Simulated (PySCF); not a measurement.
Gas-phase reaction: SnI4 + SnF2 = 2 SnI2 + F2

Energies from PySCF (xtb for GFN2), thermal terms from the rigid-rotor harmonic-oscillator model, ideal gas at 1 bar. † marks an energy on the PBE0/def2-TZVP geometry and frequencies; other levels use their own. All species are closed-shell singlets. I, Sn: scalar-relativistic def2 core potential, no spin-orbit coupling.

PBE/def2-SVP gives ΔH°(298 K) = 526 kJ.

Task: What do BLYP/def2-TZVP†, PBE0/def2-QZVP†, GFN2-xTB give?

Result: BLYP/def2-TZVP†: 544 kJ; PBE0/def2-QZVP†: 609 kJ; GFN2-xTB: 346 kJ. For scale, ΔH°(298 K) is 526 kJ at this level, 631 kJ at ωB97M-V/def2-TZVP†, and runs from 346 to 657 kJ over the 17 levels computed († marks an energy on the PBE0/def2-TZVP geometry).
